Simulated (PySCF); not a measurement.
Gas-phase reaction: 4 BH3 + 3 N2 ⇌ 4 HBNH + 2 NH2

Method: PySCF energies plus ideal-gas RRHO corrections (1 bar). † marks an energy on the PBE0/def2-TZVP geometry and frequencies; other levels use their own. MP2 freezes the core. Open shells (unrestricted): NH2 (multiplicity 2); the rest are closed-shell singlets. HBNH: computed as isolated molecules; such fragments, hydroxides, amides, oligomers or adducts are transient or little studied in the gas. MP2 isn't extrapolated to the basis-set limit.

PBE0/def2-TZVP gives ΔH°(298 K) = 100 kJ.

Task: What do MP2/def2-TZVPP†, LDA/def2-TZVP†, ωB97X-V/def2-TZVP† give?

Result: MP2/def2-TZVPP†: 194 kJ; LDA/def2-TZVP†: -39 kJ; ωB97X-V/def2-TZVP†: 204 kJ. For scale, ΔH°(298 K) is 100 kJ at this level, 158 kJ at ωB97M-V/def2-TZVP†, and runs from -104 to 333 kJ over the 20 levels computed († marks an energy on the PBE0/def2-TZVP geometry).
